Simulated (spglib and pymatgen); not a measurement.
Space group Im-3m (No. 229); a = b = c = 8.294 Å, α = β = γ = 90.00°

| atom | site | symmetry | x | y | z |
|---|---|---|---|---|---|
| Er | 8c | .-3m | 0.2500 | 0.2500 | 0.2500 |
| Ge | 12e | 4m.m | 0.0000 | 0.0000 | 0.3114 |
| Os | 12d | -4m.2 | 0.0000 | 0.2500 | 0.5000 |
| Os | 2a | m-3m | 0.0000 | 0.0000 | 0.0000 |

Question: List all atoms of the conventional cell.

Answer: 34 atoms, in fractional coordinates:

| atom | x | y | z |
|---|---|---|---|
| Er | 0.2500 | 0.2500 | 0.2500 |
| Er | 0.2500 | 0.2500 | 0.7500 |
| Er | 0.2500 | 0.7500 | 0.2500 |
| Er | 0.2500 | 0.7500 | 0.7500 |
| Er | 0.7500 | 0.2500 | 0.2500 |
| Er | 0.7500 | 0.2500 | 0.7500 |
| Er | 0.7500 | 0.7500 | 0.2500 |
| Er | 0.7500 | 0.7500 | 0.7500 |
| Ge | 0.0000 | 0.0000 | 0.3114 |
| Ge | 0.0000 | 0.0000 | 0.6886 |
| Ge | 0.0000 | 0.3114 | 0.0000 |
| Ge | 0.0000 | 0.6886 | 0.0000 |
| Ge | 0.1886 | 0.5000 | 0.5000 |
| Ge | 0.3114 | 0.0000 | 0.0000 |
| Ge | 0.5000 | 0.1886 | 0.5000 |
| Ge | 0.5000 | 0.5000 | 0.1886 |
| Ge | 0.5000 | 0.5000 | 0.8114 |
| Ge | 0.5000 | 0.8114 | 0.5000 |
| Ge | 0.6886 | 0.0000 | 0.0000 |
| Ge | 0.8114 | 0.5000 | 0.5000 |
| Os | 0.0000 | 0.2500 | 0.5000 |
| Os | 0.0000 | 0.5000 | 0.2500 |
| Os | 0.0000 | 0.5000 | 0.7500 |
| Os | 0.0000 | 0.7500 | 0.5000 |
| Os | 0.2500 | 0.0000 | 0.5000 |
| Os | 0.2500 | 0.5000 | 0.0000 |
| Os | 0.5000 | 0.0000 | 0.2500 |
| Os | 0.5000 | 0.0000 | 0.7500 |
| Os | 0.5000 | 0.2500 | 0.0000 |
| Os | 0.5000 | 0.7500 | 0.0000 |
| Os | 0.7500 | 0.0000 | 0.5000 |
| Os | 0.7500 | 0.5000 | 0.0000 |
| Os | 0.0000 | 0.0000 | 0.0000 |
| Os | 0.5000 | 0.5000 | 0.5000 |

The structure is the DFT-relaxed one (GGA, GGA+U or r2SCAN) of Materials Project entry mp-1189287. By spglib and pymatgen, symprec 0.01 Å.
